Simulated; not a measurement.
Band structure of Li₃Tl (Fm-3m, 4 atoms in the cell).

```yaml
crystal:
  lattice:
    - [0.00000, 3.30794, 3.30794]
    - [3.30794, 0.00000, 3.30794]
    - [3.30794, 3.30794, 0.00000]
  atoms:
    - { symbol: Li, position: [0.75000, 0.75000, 0.75000] }
    - { symbol: Li, position: [0.25000, 0.25000, 0.25000] }
    - { symbol: Li, position: [0.50000, 0.50000, 0.50000] }
    - { symbol: Tl, position: [0.00000, 0.00000, 0.00000] }
```

Method: PBEsol, PAW files made with PBE (plane waves).

Settings: basis.ecutwfc = 30.9 Ry; kpoints.mp_grid.grid = 6 6 6; hamiltonian.xc = pbesol; hamiltonian.pseudopotentials = {kind: paw} (the program's default PAW files); scf.occupations.method = fermi_dirac; scf.occupations.width = 0.0073 Ry; kpoints.band_path.npoints = 8.

The starting cell comes from a database of computed structures (which also holds hypothetical and non-ambient phases and stackings), without a prior relaxation at this level. Spin-orbit coupling is off.

Levels in eV from the Fermi level, bands 9 to 14:
```
point      9     10     11     12    13    14
-----  -----  -----  -----  -----  ----  ----
Γ      -7.55   2.27   2.27   2.27  3.75  3.91
X      -6.14  -2.21  -0.84  -0.84  1.61  3.98
W      -6.13  -1.63  -1.63  -1.30  3.64  5.15
K      -6.18  -1.89  -1.78  -0.36  2.47  5.16
L      -6.55  -2.80   1.32   1.32  2.98  2.98
U      -6.18  -1.89  -1.78  -0.36  2.47  5.16
```

Bands cross the Fermi level along this path, so the cell is metallic at this level.

Keys are those of the program.
